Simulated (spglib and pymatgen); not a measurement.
Space group Fm-3m (No. 225); a = b = c = 7.079 Å, α = β = γ = 90.00°

| atom | site | symmetry | x | y | z |
|---|---|---|---|---|---|
| Na | 4a | m-3m | 0.0000 | 0.0000 | 0.0000 |
| Cd | 8c | -43m | 0.2500 | 0.2500 | 0.2500 |
| Cd | 4b | m-3m | 0.5000 | 0.5000 | 0.5000 |

**Question.** Generate every atomic position in the conventional cell.

**Answer.** 16 atoms, in fractional coordinates:

```tsv
atom	x	y	z
Na	0.0000	0.0000	0.0000
Na	0.0000	0.5000	0.5000
Na	0.5000	0.0000	0.5000
Na	0.5000	0.5000	0.0000
Cd	0.2500	0.2500	0.2500
Cd	0.2500	0.2500	0.7500
Cd	0.2500	0.7500	0.2500
Cd	0.2500	0.7500	0.7500
Cd	0.7500	0.2500	0.2500
Cd	0.7500	0.2500	0.7500
Cd	0.7500	0.7500	0.2500
Cd	0.7500	0.7500	0.7500
Cd	0.0000	0.0000	0.5000
Cd	0.0000	0.5000	0.0000
Cd	0.5000	0.0000	0.0000
Cd	0.5000	0.5000	0.5000
```

The structure is the DFT-relaxed one (GGA, GGA+U or r2SCAN) of Materials Project entry mp-865077. Analysis: spglib and pymatgen, 0.01 Å.
